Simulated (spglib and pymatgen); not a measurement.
**NaS2: a form to analyse**

Given:

```yaml
crystal:
  lattice:
    - [-4.79035, 4.79035, 5.83097]
    - [4.79035, -4.79035, 5.83097]
    - [4.79035, 4.79035, -5.83097]
  atoms:
    - { symbol: Na, position: [0.82802, 0.82802, 0.00000] }
    - { symbol: Na, position: [0.17198, 0.17198, 0.00000] }
    - { symbol: Na, position: [0.92198, 0.42198, 0.50000] }
    - { symbol: Na, position: [0.57802, 0.07802, 0.50000] }
    - { symbol: Na, position: [0.60241, 0.62500, 0.47741] }
    - { symbol: Na, position: [0.37500, 0.85241, 0.97741] }
    - { symbol: Na, position: [0.14759, 0.12500, 0.52259] }
    - { symbol: Na, position: [0.87500, 0.39759, 0.02259] }
    - { symbol: S, position: [0.67186, 0.45217, 0.71583] }
    - { symbol: S, position: [0.54783, 0.26366, 0.21969] }
    - { symbol: S, position: [0.73634, 0.95603, 0.28417] }
    - { symbol: S, position: [0.04397, 0.32814, 0.78031] }
    - { symbol: S, position: [0.07814, 0.29397, 0.28031] }
    - { symbol: S, position: [0.20217, 0.92186, 0.21583] }
    - { symbol: S, position: [0.01366, 0.79783, 0.71969] }
    - { symbol: S, position: [0.70603, 0.98634, 0.78417] }
    - { symbol: S, position: [0.45561, 0.48590, 0.73729] }
    - { symbol: S, position: [0.51410, 0.25139, 0.96971] }
    - { symbol: S, position: [0.74861, 0.71832, 0.26271] }
    - { symbol: S, position: [0.28168, 0.54439, 0.03029] }
    - { symbol: S, position: [0.29439, 0.53168, 0.53029] }
    - { symbol: S, position: [0.23590, 0.70561, 0.23729] }
    - { symbol: S, position: [0.00139, 0.76410, 0.46971] }
    - { symbol: S, position: [0.46832, 0.99861, 0.76271] }
```

Problem. What is the symmetry of this crystal? Give space group, standard cell and sites.

Solution. Tetragonal, point group -42m, Pearson symbol tI48; the primitive cell holds 24 atoms. Sites, in one of the equivalent choices of origin:

Space group I-42d (No. 122); a = b = 9.5807 Å, c = 11.6619 Å, α = β = γ = 90.00°

```csv
atom,site,symmetry,x,y,z
Na,8c,2..,0.0000,0.0000,0.1720
Na,8d,.2.,0.2500,0.2274,0.3750
S,16e,1,0.2481,0.0322,0.0459
S,16e,1,0.3838,0.1465,0.1479
```

Coordinates from mp-12180 of the Materials Project (computed, not measured). Analysis: spglib and pymatgen, 0.01 Å.
